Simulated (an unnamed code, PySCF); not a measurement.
The pair A = PH3 (SMILES P) (first 4 atoms), B = CH4O (SMILES CO); geometry from B3LYP-D3(BJ)/def2-TZVP.
(charge 0, multiplicity 1):
```xyz
10

P     -0.15490     0.32334     0.75782
H     -0.75204    -0.80812     0.15115
H     -0.80977     1.25746    -0.08038
H      1.01898     0.26709    -0.03169
C     -0.12030    -0.81168     4.62749
O     -0.46635     0.51024     4.25448
H     -0.71901    -1.56315     4.09862
H     -0.31901    -0.90809     5.69460
H      0.94097    -1.02808     4.45534
H     -0.31902     0.60193     3.30329
```

Cores are frozen in the correlated methods. CBS(a, b) extrapolates the correlation energy as X⁻³ and adds the Hartree–Fock energy of set b. MP2 and its Hartree–Fock in aug-cc-pV(T+d)Z are density fitted.

Run with the unnamed code; PySCF for the dispersion terms.

The monomers are drawn apart, rigid, along the line of their centres of mass. Counterpoise-corrected interaction energies (kcal/mol):

```
level                                                                 R = 4.776 Å  R = 5.803 Å
--------------------------------------------------------------------  -----------  -----------
PBE/def2-TZVPPD                                                           -1.2901      -0.4646
PBE-D3(BJ)/def2-TZVPPD                                                    -1.6089      -0.5690
wB97M-V/def2-TZVPPD                                                       -1.3409      -0.5065
MP2/CBS(aug-cc-pV(D+d)Z, aug-cc-pV(T+d)Z) + ΔCCSD(T)/aug-cc-pV(D+d)Z      -1.3522      -0.5006
```

Task: R is the distance of the centres of mass. Find the local exponent m of E ∝ R⁻ᵐ between the two points.

Result: 
m = ln(E₁/E₂)/ln(R₂/R₁): PBE/def2-TZVPPD 5.2; PBE-D3(BJ)/def2-TZVPPD 5.3; wB97M-V/def2-TZVPPD 5.0; MP2/CBS(aug-cc-pV(D+d)Z, aug-cc-pV(T+d)Z) + ΔCCSD(T)/aug-cc-pV(D+d)Z 5.1. For scale, two fixed dipoles give m = 3, dipole and quadrupole 4, quadrupoles 5, and dispersion or dipole-induced dipole 6 at long range; at these distances several terms mix, and what is left of overlap and damping shifts m, so it need not match one of them.
